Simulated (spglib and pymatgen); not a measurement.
**Cs2Sb2Pt: a form to analyse**

```yaml
crystal:
  lattice:
    - [3.82580, -7.51480, 0.00000]
    - [3.82580, 7.51480, 0.00000]
    - [0.00000, 0.00000, 7.01088]
  atoms:
    - { symbol: Cs, position: [0.60307, 0.39693, 0.25000] }
    - { symbol: Cs, position: [0.39693, 0.60307, 0.75000] }
    - { symbol: Cs, position: [0.19762, 0.80238, 0.25000] }
    - { symbol: Cs, position: [0.80238, 0.19762, 0.75000] }
    - { symbol: Sb, position: [0.72031, 0.91237, 0.25000] }
    - { symbol: Sb, position: [0.27969, 0.08763, 0.75000] }
    - { symbol: Sb, position: [0.91237, 0.72031, 0.75000] }
    - { symbol: Sb, position: [0.08763, 0.27969, 0.25000] }
    - { symbol: Pt, position: [0.00000, 0.00000, 0.50000] }
    - { symbol: Pt, position: [0.00000, 0.00000, 0.00000] }
```

Task: Compute the reciprocal basis b1, b2, b3 (a_i·b_j = 2π δ_ij).

Result: rows in 1/Å:
```
 0.8212  -0.4181   0.0000
 0.8212   0.4181   0.0000
 0.0000   0.0000   0.8962
```

Zone volume 0.6153 Å⁻³.

Task: How many irreducible k-points remain of a Γ-centred 4×4×4 mesh, with time reversal?

Result: 21 of 64.

Structure: Materials Project mp-1080614, relaxed with DFT. Worked out with spglib and pymatgen to 0.01 Å.
